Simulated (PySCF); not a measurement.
Gas-phase reaction: 2 InBr + Cl2 ⇌ 2 InCl + Br2

Computed with PySCF (xtb for GFN2) and rigid-rotor harmonic-oscillator thermochemistry at 1 bar. † marks an energy on the PBE0/def2-TZVP geometry and frequencies; other levels use their own. MP2 and CCSD(T) freeze the core. All species are closed-shell singlets. In: scalar-relativistic def2 core potential, no spin-orbit coupling. Br: all electrons, no relativistic terms. MP2 isn't extrapolated to the basis-set limit. CCSD(T) isn't extrapolated to the basis-set limit.

```csv
level,"ΔH°(298 K), kJ"
BLYP/def2-TZVP†,?
CCSD(T)/def2-TZVPP†,?
GFN2-xTB,-30
HF/def2-TZVP†,-47
MP2/def2-SVP†,-44
PBE0/def2-QZVP†,?
PBE0/def2-SVP†,-59
ωB97M-V/def2-TZVP†,?
```

Question: Fill in the missing entries.

Answer: 
- BLYP/def2-TZVP†, ΔH°(298 K), kJ: -50
- CCSD(T)/def2-TZVPP†, ΔH°(298 K), kJ: -47
- PBE0/def2-QZVP†, ΔH°(298 K), kJ: -47
- ωB97M-V/def2-TZVP†, ΔH°(298 K), kJ: -48
